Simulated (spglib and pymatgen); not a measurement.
**Nd2(InSn)3 in Pmmm**

Space group Pmmm (No. 47); a = 4.7051 Å, b = 4.8681 Å, c = 9.2290 Å, α = β = γ = 90.00°

```csv
atom,site,symmetry,x,y,z
Nd,2q,mm2,0.0000,0.0000,0.2474
In,2t,mm2,0.5000,0.5000,0.2525
In,1g,mmm,0.0000,0.5000,0.5000
Sn,1e,mmm,0.0000,0.5000,0.0000
Sn,1d,mmm,0.5000,0.0000,0.5000
Sn,1b,mmm,0.5000,0.0000,0.0000
```

Q: Generate every atomic position in the conventional cell.

A: 8 atoms, in fractional coordinates:

```
atom       x       y       z
----  ------  ------  ------
Nd    0.0000  0.0000  0.2474
Nd    0.0000  0.0000  0.7526
In    0.5000  0.5000  0.2525
In    0.5000  0.5000  0.7475
In    0.0000  0.5000  0.5000
Sn    0.0000  0.5000  0.0000
Sn    0.5000  0.0000  0.5000
Sn    0.5000  0.0000  0.0000
```

Coordinates from mp-1220560 of the Materials Project (computed, not measured). By spglib and pymatgen, symprec 0.01 Å.
